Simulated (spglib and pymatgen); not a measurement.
Space group R32, hexagonal axes (No. 155); a = b = 5.392 Å, c = 13.179 Å, α = β = 90.00°, γ = 120.00°

| atom | site | symmetry | x | y | z |
|---|---|---|---|---|---|
| La | 3a | 32 | 0.0000 | 0.0000 | 0.0000 |
| Ce | 3b | 32 | 0.0000 | 0.0000 | 0.5000 |
| Al | 6c | 3. | 0.0000 | 0.0000 | 0.2501 |
| O | 9e | .2 | 0.5269 | 0.5269 | 0.5000 |
| O | 9d | .2 | 0.0000 | 0.5257 | 0.0000 |

The cell is strained by +3 % along [110]; perpendicular directions and fractional coordinates are kept.

Problem. Which space group has the crystal after this change?

Solution. Monoclinic, point group 2 (order 2, from 6), Pearson symbol mS20. (No energy is implied.) Sites in one of the equivalent settings:

Space group C2 (No. 5); a = 9.3215 Å, b = 5.5542 Å, c = 5.3844 Å, α = 90.00°, β = 125.16°, γ = 90.00°

```json
[
 {"atom": "La", "site": "2a", "symmetry": "2", "x": "0.0000", "y": "0.0000", "z": "0.0000"},
 {"atom": "Ce", "site": "2b", "symmetry": "2", "x": "0.0000", "y": "0.5000", "z": "0.5000"},
 {"atom": "Al", "site": "4c", "symmetry": "1", "x": "0.2499", "y": "0.5000", "z": "0.2501"},
 {"atom": "O", "site": "2b", "symmetry": "2", "x": "0.5000", "y": "0.4731", "z": "0.5000"},
 {"atom": "O", "site": "4c", "symmetry": "1", "x": "0.2634", "y": "0.7634", "z": "0.0269"},
 {"atom": "O", "site": "4c", "symmetry": "1", "x": "0.2371", "y": "0.2371", "z": "0.4743"},
 {"atom": "O", "site": "2a", "symmetry": "2", "x": "0.0000", "y": "0.5258", "z": "0.0000"}
]
```

Structure: Materials Project mp-1225482, relaxed with DFT. By spglib and pymatgen, symprec 0.01 Å.
